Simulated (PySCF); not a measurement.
Gas-phase reaction: AlCH3 + C2H6 → Al(CH3)3

Method: PySCF energies plus ideal-gas RRHO corrections (1 bar). † marks an energy on the PBE0/def2-TZVP geometry and frequencies. MP2 and CCSD(T) freeze the core. All species are closed-shell singlets. AlCH3: computed as isolated molecules; such fragments, hydroxides, amides, oligomers or adducts are transient or little studied in the gas. MP2 isn't extrapolated to the basis-set limit. CCSD(T) isn't extrapolated to the basis-set limit.

ωB97X-V/def2-TZVP† gives ΔH°(298 K) = -165 kJ.

**Question.** What do r2SCAN/def2-TZVP†, MP2/def2-SVP†, CCSD(T)/def2-SVP† give?

**Answer.** r2SCAN/def2-TZVP†: -176 kJ; MP2/def2-SVP†: -147 kJ; CCSD(T)/def2-SVP†: -125 kJ. For scale, ΔH°(298 K) is -165 kJ at this level, -156 kJ at ωB97M-V/def2-TZVP†, and runs from -176 to -114 kJ over the 18 levels computed.
